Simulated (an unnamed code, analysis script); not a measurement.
## Fe2B: moments against volume

How do the moments of Fe2B answer to compression and expansion?

Program: the unnamed code. Level of theory: PBE, PAW set soft_1. Results are calculated unless marked as measured.

The database entry behind the starting cell differs from later determinations by our own check (0.1 to 0.3 % short, probably kX units), so it need not match the best structure at ambient conditions.

### Step 1. Set-up

It takes space group I4/mcm (No. 140, tetragonal). Conventional cell: a = 5.099 Å, b = 5.099 Å, c = 4.240 Å, α = 90.00°, β = 90.00°, γ = 90.00°. Nearest to Fe lie 4 B at 2.18 Å and 3 Fe at 2.41 to 2.43 Å. Nearest to B lie 2 B at 2.12 Å and 8 Fe at 2.18 Å. Farther neighbours are not listed.

Structure file:

```cif
data_structure
_symmetry_space_group_name_H-M 'I4/mcm'
_symmetry_Int_Tables_number 140
_cell_length_a 5.0990
_cell_length_b 5.0990
_cell_length_c 4.2400
_cell_angle_alpha 90.000
_cell_angle_beta 90.000
_cell_angle_gamma 90.000
_cell_volume 110.24
loop_
_atom_site_label
_atom_site_type_symbol
_atom_site_symmetry_multiplicity
_atom_site_Wyckoff_symbol
_atom_site_fract_x
_atom_site_fract_y
_atom_site_fract_z
_atom_site_occupancy
Fe1 Fe 8 h 0.66700 0.16700 0.00000 1
B1 B 4 a 0.00000 0.00000 0.75000 1
```

The cell of this run holds 6 atoms, 4 of them with a starting moment; values «a cell» refer to the cell of the run in question.

### Step 2. Two spin channels first

The work starts on two spin channels, which tell the size of the moments.

Input file input.yaml:

```yaml
crystal:
  lattice:
    - [-2.5495, 2.5495, 2.12]
    - [2.5495, -2.5495, 2.12]
    - [2.5495, 2.5495, -2.12]
  atoms:
    - { symbol: Fe, position: [0.167, 0.667, 0.834], spin: 2.8 }
    - { symbol: Fe, position: [0.333, 0.167, 0.5], spin: 2.8 }
    - { symbol: Fe, position: [0.833, 0.333, 0.166], spin: 2.8 }
    - { symbol: Fe, position: [0.667, 0.833, 0.5], spin: 2.8 }
    - { symbol: B, position: [0.75, 0.75, 0.0] }
    - { symbol: B, position: [0.25, 0.25, 0.0] }
magnetization:
  spin_polarized: true
kpoints:
  mp_grid: { grid: [10, 10, 10] }
hamiltonian:
  xc: pbe
  pseudopotentials: { kind: paw, paw: { folder: soft_1 } }
scf:
  occupations: { method: fermi_dirac, width: 0.05 }
  max_iter: 120
  convergence: { dr2_threshold: 1.0e-08 }
  lower_state_search: "off"
output:
  write_density: true
  write_potential: true
  elf: true
  volumetric_format: npy
```

Launch:

```console
dft run input.yaml --threads 2 --pin off --max-ram 5120MiB --backend cpu --events-out ev --progress --plain --runs-dir out
```

Numbers of over 12 decimals in the logs are rounded to 6 here.

The program printed:

```text
Engine: dft, x86_64-unknown-linux-gnu
Pseudopotentials: kind: paw
Pseudopotential: Fe, paw, valence charge 16, recommended cutoff 420 eV (normal), soft_1/Fe.paw
Pseudopotential: B, paw, valence charge 3, recommended cutoff 420 eV (normal), soft_1/B.paw
Functional definition: PBE
  parameter kappa = 0.804
  parameter beta = 0.066725
  exchange = pbe_x(kappa = kappa, mu = beta*pi^2/3)
  correlation = pbe_c(beta = beta)
Crystal: 6 atoms, lattice volume = 55.120 Å³
Basis set: ecut = 420 eV, 1039 PW (Γ)
Bands: 49, of which v1, the nominal top of the filled ones, is band 35 counted from 1 (34 counted from 0)
Symmetry: 16 space group operations
Space group: I4/mcm (ITA 140), of the structure as read, at distance tolerance 3.8e-5 Å
Magnetic group: BNS 140.541 (UNI 1201), of the structure as read, at distance tolerance 3.8e-5 Å
k-points: 102 of 1000
Non-local potential: Fe, projectors of the file, l = 0: 3, l = 1: 2, l = 2: 3, l = 3: 1
Non-local potential: B, projectors of the file, l = 0: 2, l = 1: 2, l = 2: 1
PAW form: soft (Blöchl's): semilocal exchange-correlation on the pseudo side does not see the compensation charge
PAW one-centre angular grid: Fe, 590 points (default); XC on 64 Gauss nodes
PAW one-centre angular grid: B, 110 points (default); XC on 64 Gauss nodes
Initial density: superposition of atomic densities (chi_scale 0.1, normalization cell)
Starting moments: Σ|m| = 11.2 μB on 4 of 6 sites
Initial wavefunctions: pseudopotential atomic-orbital guess
Functional: x = pbe(κ = 0.804, μ = 0.219515), c = pbe(β = 0.066725)
SCF iter   1: F=—  HF=-18235.767899 eV  |F-HF|=—  |Δ(HF+E_count)|=         —  Δρ=8.61e-2 (↑8.61e-2 ↓3.61e-2)  dr2=4.55e0  dr2_m=1.05e0  M=8.640 μB ∫|m|=9.127 μB  β_m=0.30  ethr=3.10e-3  ⟨swp⟩=5.8  Hψ=31721  notcnv=0  defer=42
preconditioner: auto → Kerker (q_TF=auto, 2.839 Å⁻¹)  [metal: Δε(μ)=0.004 eV  Ē_g=8.388 eV  σ=0.050 eV  W_gap=0.02  n_scr=16 (ndim 8)  ℏωp=30.8 eV  f_vac=0.000  D(μ)=4.57/eV (n_scr^D=54)]
spin=Collinear: Kerker preconditioning applied to the charge; magnetization (m = ρ↑ − ρ↓) channel mixes plain (no charge-response kernel on spin).
SCF iter   2: F=—  HF=-18235.417883 eV  |F-HF|=—  |Δ(HF+E_count)|=   3.50e-1  Δρ=4.32e-2 (↑4.32e-2 ↓2.95e-2)  dr2=6.19e-1  dr2_m=5.54e-1  M=8.447 μB ∫|m|=9.047 μB  β_m=0.30  ethr=3.10e-3  ⟨swp⟩=2.5  Hψ=15354  notcnv=0  defer=815
SCF iter   3: F=—  HF=-18235.434299 eV  |F-HF|=—  |Δ(HF+E_count)|=   1.64e-2  Δρ=2.81e-2 (↑2.81e-2 ↓2.68e-2)  dr2=1.03e-1  dr2_m=3.55e-1  M=8.258 μB ∫|m|=8.946 μB  β_m=0.30  ethr=8.84e-4  ⟨swp⟩=2.0  Hψ=11424  notcnv=0  defer=815
SCF iter   4: F=—  HF=-18235.504595 eV  |F-HF|=—  |Δ(HF+E_count)|=   7.03e-2  Δρ=2.40e-2 (↑2.01e-2 ↓2.40e-2)  dr2=1.47e-2  dr2_m=2.43e-1  M=8.093 μB ∫|m|=8.843 μB  β_m=0.30  ethr=1.47e-4  ⟨swp⟩=3.0  Hψ=18055  notcnv=0  defer=844
SCF iter   5: F=—  HF=-18235.575134 eV  |F-HF|=—  |Δ(HF+E_count)|=   7.05e-2  Δρ=1.91e-2 (↑1.55e-2 ↓1.91e-2)  dr2=1.36e-2  dr2_m=1.50e-1  M=8.001 μB ∫|m|=8.795 μB  β_m=0.30  ethr=2.10e-5  ⟨swp⟩=2.7  Hψ=16595  notcnv=0  defer=839
SCF iter   6: F=—  HF=-18235.606249 eV  |F-HF|=—  |Δ(HF+E_count)|=   3.11e-2  Δρ=1.35e-2 (↑1.35e-2 ↓1.34e-2)  dr2=3.54e-4  dr2_m=9.13e-2  M=7.936 μB ∫|m|=8.761 μB  β_m=0.30  ethr=1.95e-5  ⟨swp⟩=2.1  Hψ=14484  notcnv=0  defer=839
SCF iter   7: F=—  HF=-18235.626626 eV  |F-HF|=—  |Δ(HF+E_count)|=   2.04e-2  Δρ=1.08e-2 (↑1.08e-2 ↓1.07e-2)  dr2=1.64e-4  dr2_m=5.82e-2  M=7.876 μB ∫|m|=8.725 μB  β_m=0.30  ethr=5.06e-7  ⟨swp⟩=2.0  Hψ=17455  notcnv=0  defer=840
SCF iter   8: F=—  HF=-18235.638538 eV  |F-HF|=—  |Δ(HF+E_count)|=   1.19e-2  Δρ=9.02e-3 (↑9.02e-3 ↓8.17e-3)  dr2=4.27e-4  dr2_m=3.73e-2  M=7.829 μB ∫|m|=8.695 μB  β_m=0.30  ethr=2.35e-7  ⟨swp⟩=2.3  Hψ=17864  notcnv=0  defer=837
Mixer restart at iter 8: flushing history
spin-set hold released at iteration 8 (site moments contracting): the magnetisation degrees of freedom join the quasi-Newton model from the next iteration; the mixer history was flushed
SCF iter   9: F=—  HF=-18235.645312 eV  |F-HF|=—  |Δ(HF+E_count)|=   6.77e-3  Δρ=7.34e-3 (↑7.34e-3 ↓6.65e-3)  dr2=2.51e-4  dr2_m=2.47e-2  M=7.788 μB ∫|m|=8.666 μB  β_m=0.52  ethr=2.35e-7  ⟨swp⟩=2.1  Hψ=16202  notcnv=0  defer=837
SCF iter  10: F=—  HF=-18235.655416 eV  |F-HF|=—  |Δ(HF+E_count)|=   1.01e-2  Δρ=2.15e-3 (↑1.81e-3 ↓2.15e-3)  dr2=1.25e-4  dr2_m=1.97e-3  M=7.645 μB ∫|m|=8.554 μB  β_m=0.82  ethr=2.35e-7  ⟨swp⟩=2.1  Hψ=17300  notcnv=0  defer=837
SCF iter  11: F=—  HF=-18235.656237 eV  |F-HF|=—  |Δ(HF+E_count)|=   8.22e-4  Δρ=1.08e-3 (↑1.08e-3 ↓2.61e-4)  dr2=6.11e-4  dr2_m=1.07e-4  M=7.584 μB ∫|m|=8.487 μB  β_m=0.70  ethr=1.78e-7  ⟨swp⟩=2.6  Hψ=17785  notcnv=0  defer=837
SCF iter  12: F=—  HF=-18235.656135 eV  |F-HF|=—  |Δ(HF+E_count)|=   1.02e-4  Δρ=5.19e-4 (↑2.59e-4 ↓5.19e-4)  dr2=2.22e-4  dr2_m=2.00e-5  M=7.577 μB ∫|m|=8.481 μB  β_m=0.64  ethr=1.78e-7  ⟨swp⟩=2.3  Hψ=17529  notcnv=0  defer=837
SCF iter  13: F=—  HF=-18235.656121 eV  |F-HF|=—  |Δ(HF+E_count)|=   1.43e-5  Δρ=1.61e-4 (↑5.34e-5 ↓1.61e-4)  dr2=9.28e-6  dr2_m=4.46e-6  M=7.573 μB ∫|m|=8.472 μB  β_m=0.82  ethr=1.78e-7  ⟨swp⟩=2.3  Hψ=13429  notcnv=0  defer=837
SCF iter  14: F=—  HF=-18235.656130 eV  |F-HF|=—  |Δ(HF+E_count)|=   8.66e-6  Δρ=2.91e-5 (↑2.91e-5 ↓2.77e-5)  dr2=3.38e-8  dr2_m=3.86e-7  M=7.570 μB ∫|m|=8.467 μB  β_m=0.84  ethr=1.33e-8  ⟨swp⟩=2.3  Hψ=14651  notcnv=0  defer=837
SCF iter  15: F=—  HF=-18235.656130 eV  |F-HF|=—  |Δ(HF+E_count)|=   5.18e-7  Δρ=9.50e-6 (↑2.33e-6 ↓9.50e-6)  dr2=3.30e-8  dr2_m=1.50e-8  M=7.569 μB ∫|m|=8.465 μB  β_m=0.92  ethr=1.43e-11  ⟨swp⟩=8.5  Hψ=36815  notcnv=0
SCF iter  16: F=-18235.656130 eV  HF=-18235.656130 eV  |F-HF|=3.46e-10  |Δ(HF+E_count)|=   2.16e-8  Δρ=1.33e-6 (↑9.13e-7 ↓1.33e-6)  dr2=7.95e-10  dr2_m=2.40e-10  M=7.569 μB ∫|m|=8.465 μB  ethr=1.43e-11  ⟨swp⟩=1.1  Hψ=23870  notcnv=0
SCF 1 converged in 16 iterations: F = -18235.656130 eV  dr2 = 7.95e-10
  greatest PAW one-centre occupation: 1.000 electrons in one spin orbital (limit 2), on the Fe atom at site 2 (counted from 0), in its partial waves of l = 1
SCF converged after 16 iterations
Magnetization: 7.5688 μB (38.7844 up, 31.2156 down)
Absolute magnetization: 8.4655 μB (∫|ρ↑−ρ↓|, with the PAW one-centre terms)
Spin contamination: 0.1515 ħ² per cell (⟨S²⟩ above its minimum at these occupations)
Per-site moments (μB) at R_I (Å): [(1.941158, 0.897299), (1.941158, 0.897299), (1.941158, 0.897299), (1.941158, 0.897299), (-0.123129, 0.874500), (-0.123129, 0.874500)]
Free energy (F): -18235.656130 eV
Harris-Foulkes:  -18235.656130 eV  (|F-HF|=3.46e-10)
Internal energy: -18235.619286 eV  (E = F + TS)
E sigma→0 (E₀):  -18235.637708 eV
Entropy (-TS):   -0.036845 eV (-6.141 meV/atom)
Fermi energy:    18.252137 eV
--- Per-component energies (eV) ---
  E_band       = -821.756096
  E_kinetic    = 1422.234524
  E_local      = -8980.537949  (includes V_loc(G=0)·N_el)
  E_nonlocal   = 1167.494463
  E_hartree    = 3758.059513
  E_xc         = -511.242447
  E_vxc        = -650.030812  (∫ρ·V_xc dr)
  E_paw        = -5678.619462  (= ΣΔE_a)
  E_vpaw       = -1297.028920  (= ΣTr[D̂ρ^β])
  E_aug_tail   = -0.003675  (compensation charges beyond the density's cutoff)
  E_ewald      = -9413.004252
  E_smearing   = -0.036845  (= −TS)
  E_closure    = 0.000000  (closes the sum)
  Σ components = -18235.656130   (vs F -18235.656130, Δ=0.00e0)
--- Band table (eV; the first three rows and the last of 204) ---
  k-point 0 ↑: bands = [... 31 lower, 16.3900, 16.3900, 16.6243, 17.2131, 17.2131, 17.6316, 18.6128, 19.6938, ... 10 higher]
  k-point 1 ↑: bands = [... 31 lower, 16.2636, 16.3486, 16.7370, 17.2062, 17.2664, 17.6368, 18.5549, 19.2782, ... 10 higher]
  k-point 2 ↑: bands = [... 31 lower, 16.2345, 16.2500, 16.8819, 17.1842, 17.3781, 17.6485, 18.4862, 18.5761, ... 10 higher]
  k-point 101 ↓: bands = [... 31 lower, 18.2130, 18.4696, 18.4696, 19.0991, 19.5987, 19.5987, 19.6295, 19.9396, ... 10 higher]
```

Elapsed: 97 s, on 2 threads of Intel Xeon at 2.50GHz (Skylake/Cascade Lake), shared host; peak memory 0.62 GiB.

Reading the cycles: dr2 is the Hartree energy of the density residual (eV), the measure of convergence; HF is the Harris–Foulkes estimate of the energy, which meets the free energy F at convergence.

Spin moment in the atom's sphere by atom:

| atom | spin moment in the atom's sphere (μB) |
| --- | --- |
| Fe1 | 1.94 |
| Fe2 | 1.94 |
| Fe3 | 1.94 |
| Fe4 | 1.94 |
| B5 | -0.12 |
| B6 | -0.12 |

Tables count atoms from 1; parts of the log count from 0.

The run ends ferromagnetic on the main sites, with smaller opposed moments on others, with a net moment of 7.57 μB a cell. Only this order was typed.

Spin density in the ab plane of the conventional cell at fractional z = 0.000, with atoms of Fe within 0.2 Å of it.

Values in e/Å³, 13 rows by 14 columns, each cell a mean:
```
0.0 0.0 0.0 0.2 0.7 0.7 0.1 0.0 0.0 0.0 0.0 0.0 0.0 0.0
0.0 0.0 0.1 0.9 2.9 2.6 0.6 0.0 0.0 0.0 0.0 0.1 0.1 0.0
0.0 0.0 0.1 0.9 2.8 2.4 0.6 0.0 0.0 0.0 0.2 0.5 0.4 0.1
0.0 0.0 0.0 0.2 0.6 0.5 0.1 0.0 0.0 0.1 0.9 2.6 2.2 0.5
0.1 0.0 0.0 0.0 0.1 0.1 0.0 0.0 0.0 0.1 1.0 3.0 2.7 0.7
0.0 0.0 0.0 0.0 0.0 0.0 0.0 0.0 0.0 0.0 0.2 0.9 0.8 0.2
0.0 0.1 0.3 0.1 0.0 0.0 0.0 0.0 0.0 0.0 0.0 0.1 0.1 0.0
0.1 1.0 2.0 1.1 0.2 0.0 0.0 0.0 0.0 0.0 0.0 0.0 0.0 0.0
0.3 1.8 3.7 2.2 0.4 0.0 0.0 0.0 0.1 0.2 0.1 0.0 0.0 0.0
0.1 0.7 1.7 1.0 0.2 0.0 0.0 0.1 0.7 1.5 0.9 0.2 0.0 0.0
0.0 0.1 0.2 0.1 0.0 0.0 0.0 0.3 1.8 3.7 2.2 0.4 0.0 0.0
0.0 0.0 0.0 0.0 0.0 0.0 0.0 0.1 1.0 2.1 1.2 0.2 0.0 0.0
0.0 0.0 0.0 0.0 0.1 0.0 0.0 0.0 0.1 0.3 0.2 0.0 0.0 0.0
```
Columns run along a (5.1 Å), rows up along b (5.1 Å), edges of the conventional cell, whose origin can differ from the input's. Atoms in or near the plane, at fractional coordinates: Fe at (0.67, 0.17), Fe at (0.17, 0.33), Fe at (0.33, 0.83), Fe at (0.83, 0.67).

Valence density in the ab plane of the conventional cell at fractional z = 0.000, with atoms of Fe within 0.2 Å of it. It is the smooth field of the valence electrons, not physical close to the nuclei.

Ten even steps from '_' (0 e/Å³) to '@' (27 e/Å³), each cell a mean:
```
________....________________
______::##**..______________
______::##**..________....__
________....________::##**..
____________________::%%##..
______________________::..__
____________________________
__::++::____________________
__==@@++____________________
__::==::________..--::______
________________==@@++______
________________::++--______
____________________________
```
Columns run along a (5.1 Å), rows up along b (5.1 Å), edges of the conventional cell, whose origin can differ from the input's. Atoms in or near the plane, at fractional coordinates: Fe at (0.67, 0.17), Fe at (0.17, 0.33), Fe at (0.33, 0.83), Fe at (0.83, 0.67).

ELF in the ab plane of the conventional cell at fractional z = 0.000, with atoms of Fe within 0.2 Å of it. It is the smooth field of the valence electrons, not physical close to the nuclei.

Ten even steps from '0' (0.18) to '9' (0.85), each cell a mean:
```
53113211100134
32038720110002
01038720100220
01002200103872
01100013204883
11001345301331
11100355420001
14641144210111
16971021000010
03540000353000
10000101697102
42101111474114
54200011110035
```
Columns run along a (5.1 Å), rows up along b (5.1 Å), edges of the conventional cell, whose origin can differ from the input's. Atoms in or near the plane, at fractional coordinates: Fe at (0.67, 0.17), Fe at (0.17, 0.33), Fe at (0.33, 0.83), Fe at (0.83, 0.67).

### Step 3. Mesh refined

Levels at the Fermi energy are partly filled, so moments and energy differences can hang on the k-mesh, and the state is solved again on a denser one.

input.yaml, the sections that differ from step 2:

```yaml
crystal:
  lattice:
    - [-2.5495, 2.5495, 2.12]
    - [2.5495, -2.5495, 2.12]
    - [2.5495, 2.5495, -2.12]
  atoms:
    - { symbol: Fe, position: [0.167, 0.667, 0.834], spin: 1.94 }
    - { symbol: Fe, position: [0.333, 0.167, 0.5], spin: 1.94 }
    - { symbol: Fe, position: [0.833, 0.333, 0.166], spin: 1.94 }
    - { symbol: Fe, position: [0.667, 0.833, 0.5], spin: 1.94 }
    - { symbol: B, position: [0.75, 0.75, 0.0] }
    - { symbol: B, position: [0.25, 0.25, 0.0] }
kpoints:
  mp_grid: { grid: [12, 12, 12] }
basis:
  ecutwfc: 420.0
checkpoint:
  read: start
  write: ck
  compress: false
  write_wavefunctions: false
  write_every: 100000
# magnetization, hamiltonian, scf: as in step 2
# output: removed
```

The program printed:

```text
[...]
Per-site moments (μB) at R_I (Å): [(1.941555, 0.897299), (1.941555, 0.897299), (1.941555, 0.897299), (1.941555, 0.897299), (-0.123271, 0.874500), (-0.123271, 0.874500)]
Free energy (F): -18235.656488 eV
[...]
Internal energy: -18235.620312 eV  (E = F + TS)
E sigma→0 (E₀):  -18235.638400 eV
Entropy (-TS):   -0.036177 eV (-6.029 meV/atom)
Fermi energy:    18.249376 eV
[...]
[key lines of the parts left out:]
SCF converged after 5 iterations
Magnetization: 7.5713 μB (38.7857 up, 31.2143 down)
```

The job ended after 75 s (2 threads; peak memory 0.75 GiB).

Spin moment in the atom's sphere by atom:

| atom | spin moment in the atom's sphere (μB) |
| --- | --- |
| Fe1 | 1.94 |
| Fe2 | 1.94 |
| Fe3 | 1.94 |
| Fe4 | 1.94 |
| B5 | -0.12 |
| B6 | -0.12 |

The run ends ferromagnetic on the main sites, with smaller opposed moments on others, with a net moment of 7.57 μB a cell, against 7.57 μB on the first mesh.

The cell's volume is scaled by the factor named; fractional positions stay, and energies count from the lowest run.

### Step 4. Factor 0.82, typed moments

Three starts at each size show whether high-spin, low-spin and non-magnetic states coexist. One mesh, built for the smallest cell, and one cutoff serve all sizes, so that energies can be subtracted.

input.yaml, the sections that differ from step 3:

```yaml
crystal:
  lattice:
    - [-2.38630692, 2.38630692, 1.98429914]
    - [2.38630692, -2.38630692, 1.98429914]
    - [2.38630692, 2.38630692, -1.98429914]
  atoms:
    - { symbol: Fe, position: [0.167, 0.667, 0.834], spin: 2.8 }
    - { symbol: Fe, position: [0.333, 0.167, 0.5], spin: 2.8 }
    - { symbol: Fe, position: [0.833, 0.333, 0.166], spin: 2.8 }
    - { symbol: Fe, position: [0.667, 0.833, 0.5], spin: 2.8 }
    - { symbol: B, position: [0.75, 0.75, 0.0] }
    - { symbol: B, position: [0.25, 0.25, 0.0] }
kpoints:
  mp_grid: { grid: [13, 13, 13] }
output:
  stress: true
# magnetization, hamiltonian, scf, basis: as in step 3
# checkpoint: removed
```

Launch:

```console
dft run input.yaml --threads 1 --pin off --max-ram 2560MiB --backend cpu --events-out ev --progress --plain --runs-dir out
```

The program printed:

```text
Warning: output.stress: scf.convergence.dr2_threshold = 1e-8 eV is looser than the 6e-10 eV advised for a printed stress (1e-10 eV for each atom of the cell: 6). What an SCF threshold leaves in a stress goes as its square root, and in the free energy as the threshold itself, and one threshold admits the most on a small cell: [figures from the program's tests cut] Set scf.convergence.dr2_threshold to 6e-10 eV or tighter. The threshold is an SCF's pass mark: one that does not reach it within its budget of iterations ends unconverged, or closes short of it on a stop that the run arms, and scf.convergence.dr2_threshold's page says what that costs each kind of run
[...]
Crystal: 6 atoms, lattice volume = 45.198 Å³
Basis set: ecut = 420 eV, 895 PW (Γ)
Bands: 49, of which v1, the nominal top of the filled ones, is band 35 counted from 1 (34 counted from 0)
Symmetry: 16 space group operations
[...]
k-points: 196 of 2197
[...]
Starting moments: Σ|m| = 11.2 μB on 4 of 6 sites
[...]
SCF iter   1: F=—  HF=-18234.670870 eV  |F-HF|=—  |Δ(HF+E_count)|=         —  Δρ=1.48e-1 (↑1.48e-1 ↓5.75e-2)  dr2=7.39e0  dr2_m=3.41e0  M=7.222 μB ∫|m|=7.618 μB  β_m=0.30  ethr=3.10e-3  ⟨swp⟩=5.8  Hψ=64521  notcnv=0  defer=14
[...]
SCF iter  19: F=-18234.292680 eV  HF=-18234.292680 eV  |F-HF|=4.73e-11  |Δ(HF+E_count)|=   1.19e-9  Δρ=4.76e-7 (↑4.76e-7 ↓3.40e-7)  dr2=1.66e-10  dr2_m=1.46e-11  M=4.782 μB ∫|m|=5.206 μB  ethr=9.27e-12  ⟨swp⟩=1.9  Hψ=57606  notcnv=0
SCF 1 converged in 19 iterations: F = -18234.292680 eV  dr2 = 1.66e-10
[...]
SCF converged after 19 iterations
an eigenvalue changed by more than its tolerance at an iteration that met the thresholds in force, so the SCF went on 1 time: the last check found none over its tolerance
Magnetization: 4.7820 μB (37.3910 up, 32.6090 down)
Absolute magnetization: 5.2074 μB (∫|ρ↑−ρ↓|, with the PAW one-centre terms)
[...]
Per-site moments (μB) at R_I (Å): [(1.194129, 0.839863), (1.194129, 0.839863), (1.194129, 0.839863), (1.194129, 0.839863), (-0.057169, 0.818523), (-0.057169, 0.818523)]
Free energy (F): -18234.292680 eV
[...]
Internal energy: -18234.246751 eV  (E = F + TS)
E sigma→0 (E₀):  -18234.269715 eV
Entropy (-TS):   -0.045930 eV (-7.655 meV/atom)
Fermi energy:    22.888188 eV
[...]
--- Stress (GPa, compression-positive) ---
       61.239613       0.000000       0.000000
        0.000000      61.239613      -0.000000
       -0.000000      -0.000000      59.023633
  P = ⅓ Tr σ = 60.5010 GPa (605.010 kbar)
```

The job ended after 3.9 min (1 thread; peak memory 0.78 GiB).

It ends ferromagnetic, with 1.19 μB on the largest site.

### Step 5. Factor 0.82, starting moments cut to 30 %

The density is converged from the given moments; the state reached depends on that start.

input.yaml, the sections that differ from step 4:

```yaml
crystal:
  lattice:
    - [-2.38630692, 2.38630692, 1.98429914]
    - [2.38630692, -2.38630692, 1.98429914]
    - [2.38630692, 2.38630692, -1.98429914]
  atoms:
    - { symbol: Fe, position: [0.167, 0.667, 0.834], spin: 0.84 }
    - { symbol: Fe, position: [0.333, 0.167, 0.5], spin: 0.84 }
    - { symbol: Fe, position: [0.833, 0.333, 0.166], spin: 0.84 }
    - { symbol: Fe, position: [0.667, 0.833, 0.5], spin: 0.84 }
    - { symbol: B, position: [0.75, 0.75, 0.0] }
    - { symbol: B, position: [0.25, 0.25, 0.0] }
# magnetization, kpoints, hamiltonian, scf, basis, output: as in step 4
```

The program printed:

```text
[...]
Crystal: 6 atoms, lattice volume = 45.198 Å³
Basis set: ecut = 420 eV, 895 PW (Γ)
Bands: 45, of which v1, the nominal top of the filled ones, is band 35 counted from 1 (34 counted from 0)
Symmetry: 16 space group operations
[...]
k-points: 196 of 2197
[...]
Internal energy: -18234.246749 eV  (E = F + TS)
E sigma→0 (E₀):  -18234.269714 eV
Entropy (-TS):   -0.045932 eV (-7.655 meV/atom)
Fermi energy:    22.888164 eV
[...]
--- Stress (GPa, compression-positive) ---
       61.239527       0.000000       0.000000
        0.000000      61.239527      -0.000000
        0.000000      -0.000000      59.022595
  P = ⅓ Tr σ = 60.5005 GPa (605.005 kbar)
[key lines of the parts left out:]
SCF converged after 18 iterations
Magnetization: 4.7818 μB (37.3909 up, 32.6091 down)
Free energy (F): -18234.292680 eV
```

Run time: 3.4 min. Hardware: 1 thread; peak memory 0.75 GiB.

It ends ferromagnetic, with 1.19 μB on the largest site.

(Part 1 of 2 ends here.)

[Logs and program files are shortened in this print: banners, set-up blocks, solver, clock and traceback lines can be left out without a mark of their own.]

[Logs are printed without paths, hosts, clocks, repeated set-up lines and the standing remarks that a program may print on its own settings, such as how far it seeks lower states.]

[Hosts, paths, dates, database ids (printed as entryN), source tags and the programs' standing remarks are cut or masked in the printed files.]

[Where the input sets lower_state_search to off, the program did not look for lower states, so one may exist.]
